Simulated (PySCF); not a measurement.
Gas-phase reaction: CH2NH + CH3CN + 3 CH4 = 2 (CH3)3N

Energies from PySCF, thermal terms from the rigid-rotor harmonic-oscillator model, ideal gas at 1 bar. † marks an energy on the PBE0/def2-TZVP geometry and frequencies. All species are closed-shell singlets. CH2NH: computed as isolated molecules; such fragments, hydroxides, amides, oligomers or adducts are transient or little studied in the gas.

r2SCAN/def2-TZVP† gives ΔH°(298 K) = -8 kJ.

### Question
What do BLYP/def2-TZVP†, M06-2X/def2-TZVP†, ωB97M-V/def2-TZVP† give?

### Answer
BLYP/def2-TZVP†: 99 kJ; M06-2X/def2-TZVP†: -19 kJ; ωB97M-V/def2-TZVP†: -5 kJ. For scale, ΔH°(298 K) is -8 kJ at this level, -5 kJ at ωB97M-V/def2-TZVP†, and runs from -232 to 99 kJ over the 19 levels computed.
